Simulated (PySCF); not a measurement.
Gas-phase reaction: 2 GaH(CH3)2 + 2 C4H6 (butadiene) → 2 GaH + 3 C4H8 (isobutene)

Computed with PySCF and rigid-rotor harmonic-oscillator thermochemistry at 1 bar. † marks an energy on the PBE0/def2-TZVP geometry and frequencies. MP2 and CCSD(T) freeze the core. All species are closed-shell singlets. Ga: all electrons, no relativistic terms. Methyl groups turn as free rotors in GaH(CH3)2. GaH(CH3)2, GaH: computed as isolated molecules; such fragments, hydroxides, amides, oligomers or adducts are transient or little studied in the gas. MP2 isn't extrapolated to the basis-set limit; its ΔH°(298 K) is 86.1 kJ in def2-SVP and 137.6 kJ in def2-TZVPP. CCSD(T) isn't extrapolated to the basis-set limit. The harmonic model lacks anharmonicity and excited electronic states, which grow with temperature; levels with a mode under 35 cm⁻¹ are left out. Internal rotation in C4H6 (butadiene), C4H8 (isobutene) is treated as a harmonic vibration of one conformer, which makes the entropy rough.

```csv
level,"ΔE electronic, kJ","ΔH°(298 K), kJ","ΔS°(298 K), J/K","ΔG°(2000 K), kJ"
CCSD(T)/def2-SVP†,31,49,76,-92
M06-2X/def2-TZVP†,67,85,76,-56
MP2/def2-SVP†,68,86,76,-55
PBE/def2-TZVP†,68,86,76,-55
ωB97M-V/def2-TZVP†,54,72,76,-69
ωB97X-V/def2-TZVP†,68,86,76,-55
```
ΔH° is lowest at CCSD(T)/def2-SVP† and highest at MP2/def2-SVP†. No reference value is set beside these.
